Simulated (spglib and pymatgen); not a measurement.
An unreduced description of a crystal follows.

```xyz
17
Lattice="12.1318 -2.1077 0.0000 2.7191 4.2153 -11.1912 12.1318 2.1077 0.0000" Properties=species:S:1:pos:R:3 pbc="T T T"
Cs     3.7190     2.5375    -5.9027
Cs    13.8429     4.6451   -10.3412
N     10.7051     0.4298    -4.7265
N     16.2696     0.4298    -0.3261
Tb    22.6871     2.5375    -6.8965
Tb     3.1691     0.4298    -0.9629
Tb    11.6737     2.5375    -4.0897
Tb     8.5977     0.4298    -3.9621
Tb    18.3770     0.4298    -1.0905
Tb    19.1384     4.6451    -9.3474
Te    21.5108     0.4298    -1.8951
Te     8.1251     2.5375    -6.3213
Te     5.4639     0.4298    -3.1575
Te    13.4873     0.4298    -2.5263
Te    16.9343     2.5375    -9.1638
Te    12.7594     2.5375    -7.0800
Te     9.4368     4.6451    -9.9226
```

### Question
What is the symmetry of this crystal? Give space group, standard cell and sites.

### Answer
Monoclinic, point group 2/m, Pearson symbol mS34; the primitive cell holds 17 atoms. Sites, in one of the equivalent choices of origin:

Space group C2/m (No. 12); a = 24.2635 Å, b = 4.2153 Å, c = 11.5168 Å, α = γ = 90.00°, β = 103.66°

```tsv
atom	site	symmetry	x	y	z
Cs	4i	m	0.0636	0.0000	0.6983
Tb	4i	m	0.1646	0.0000	0.3905
Tb	4i	m	0.0904	0.5000	0.1397
Tb	4i	m	0.2159	0.0000	0.1283
Te	4i	m	0.3370	0.0000	0.0564
Te	2a	2/m	0.0000	0.0000	0.0000
Te	4i	m	0.2410	0.0000	0.6609
Te	4i	m	0.0756	0.5000	0.4069
N	4i	m	0.1367	0.0000	0.1966
```

Structure: Materials Project mp-655613, relaxed with DFT. Worked out with spglib and pymatgen to 0.01 Å.
